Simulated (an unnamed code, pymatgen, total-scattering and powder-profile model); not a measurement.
# Polymorphs of Na3Sc by powder diffraction

Simulated with pymatgen: kinematic powder X-ray diffraction, neutral independent atoms without anomalous dispersion, Lorentz-polarisation factor of an unpolarised beam without monochromator; no thermal factor.

Reference patterns for Mo Kα (mean) X-rays, λ = 0.71073 Å (the strongest 22 lines at most, each phase's strongest in the range = 100):

A. Na3Sc: Fm-3m, a = 8.027 Å, 16 atoms in the cell, 1.46 g/cm³.

```
2θ (°)   d (Å)      I  hkl
  8.80  4.6341    7.3  111
 10.16  4.0133    3.8  200
 14.39  2.8378  100.0  220
 16.89  2.4201    3.7  311
 20.40  2.0066   18.6  400
 25.05  1.6384   39.1  422
 29.01  1.4189   11.8  440
```

B. Na3Sc: P6_3/mmc, a = 7.143 Å, c = 5.786 Å, 8 atoms in the cell, 1.48 g/cm³.

d 6.186 Å (5.3, 100), d 4.226 Å (8.8, 101), d 3.571 Å (4.2, 110), d 3.093 Å (23, 200), d 2.893 Å (26, 002), d 2.728 Å (100, 201), d 2.248 Å (2.2, 112), d 2.168 Å (3.5, 211), d 2.113 Å (16, 202), d 1.786 Å (19, 220), d 1.637 Å (22, 203), d 1.546 Å (3.0, 400), d 1.520 Å (22, 222), d 1.494 Å (16, 401), d 1.447 Å (3.1, 004)

All phases are invented structures, not known compounds.

Simulated profile: kinematic lines, pseudo-Voigt shape with a Gaussian part from the instrument and a Lorentzian part 0.9λ/(D cos θ) + 4ε tan θ from the sample; no absorption or asymmetry.

The scan: Cu Kα1 X-rays, λ = 1.5406 Å; 5° to 65° in steps of 0.02°; instrument width H² = U tan²θ + V tan θ + W with U = 0.019, V = -0.00519, W = 0.0088 deg²; strongest peak 100000 counts, Poisson noise, background 0.5 % of it at low angle. Picked peaks:

```
2θ (°)  height
19.137     9.5
22.132     4.7
31.500   100.0
37.118     3.3
38.831     0.9
45.149    13.4
49.445     1.0
50.839     0.9
56.088    21.2
```

**Question.** Which of the listed phases is the sample?

A (Na3Sc, Fm-3m): its lines 111 (d = 4.634 Å) at 19.14°, 200 (d = 4.013 Å) at 22.13°, 220 (d = 2.838 Å) at 31.50° and 400 (d = 2.007 Å) at 45.15° stand free of the others.

The sample is form A alone (crystallites of 200 nm and microstrain 0.001).

Wall times in the study that this comes from, which may hold more runs than are used here (Na3Sc), all on 4 threads of Intel Xeon Platinum 8488C (Sapphire Rapids), shared host:

| program | run | level | atoms | k-mesh | cutoff | runs | wall time |
| --- | --- | --- | --- | --- | --- | --- | --- |
| pymatgen | X-ray powder pattern | – | – | – | – | 2 | 1.5 s each |
| unnamed code | cell relaxation | PBE | 4 | 6×6×6 | 420 eV | 1 | 3.8 s |
| unnamed code | cell relaxation | PBE | 8 | 5×5×5 | 420 eV | 1 | 10 s |

[Logs are printed without paths, hosts, clocks, repeated set-up lines and the standing remarks that a program may print on its own settings, such as how far it seeks lower states.]

[A formula made up here can match a known compound.]
